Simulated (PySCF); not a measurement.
Job for PySCF: R-MP2/6-31G* on C3H6O2 (SMILES C1COCO1).

```python
from pyscf import gto, scf, dft, mp
from pyscf.data.elements import chemcore

mol = gto.M(
    atom='''
    C    -0.83882347   -0.71882438   -0.13051356
    C    -0.69565161    0.79258763    0.06014657
    O     0.56613372    0.90934426    0.70888545
    C     1.35903460   -0.08287373    0.10849703
    O     0.51215718   -1.18880177   -0.16070674
    H    -1.34282231   -0.98079270   -1.06274017
    H    -1.36132092   -1.18844600    0.70654671
    H    -1.45584783    1.23279169    0.70184790
    H    -0.68056647    1.31769269   -0.90278163
    H     2.14459009   -0.37685299    0.80496902
    H     1.79311702    0.28417530   -0.83415059
    ''',
    basis='6-31g*',
    cart=True,
    charge=0, spin=0, verbose=3, max_memory=1800)
mf = scf.RHF(mol)
mf.conv_tol = 1e-8
mf.max_cycle = 100
mf.kernel()
if not mf.converged:
    mf = mf.newton().run(mf.mo_coeff, mf.mo_occ)
pt = mp.MP2(mf, frozen=chemcore(mol)).run()
```

**Question.** Predict the final total energy.

**Answer.** -267.5274 hartree.
